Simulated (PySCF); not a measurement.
Gas-phase reaction: 6 SiO(OH)2 ⇌ 2 Si2O(OH)6 + 2 SiO + O2

Computed with PySCF and rigid-rotor harmonic-oscillator thermochemistry at 1 bar. † marks an energy on the PBE0/def2-TZVP geometry and frequencies. MP2 freezes the core. Open shells (unrestricted): O2 (multiplicity 3); the rest are closed-shell singlets. B3LYP is the form with VWN-RPA correlation. SiO(OH)2, Si2O(OH)6: computed as isolated molecules; such fragments, hydroxides, amides, oligomers or adducts are transient or little studied in the gas. MP2 isn't extrapolated to the basis-set limit.

```json
[
 {"level": "B3LYP/def2-TZVP†", "ΔH°(298 K), kJ": "…"},
 {"level": "BLYP/def2-TZVP†", "ΔH°(298 K), kJ": "-175"},
 {"level": "HF/def2-TZVP†", "ΔH°(298 K), kJ": "-402"},
 {"level": "MP2/def2-TZVPP†", "ΔH°(298 K), kJ": "-224"},
 {"level": "r2SCAN/def2-TZVP†", "ΔH°(298 K), kJ": "…"}
]
```

### Question
Complete the blanks.

### Answer

- B3LYP/def2-TZVP†, ΔH°(298 K), kJ: -238
- r2SCAN/def2-TZVP†, ΔH°(298 K), kJ: -256
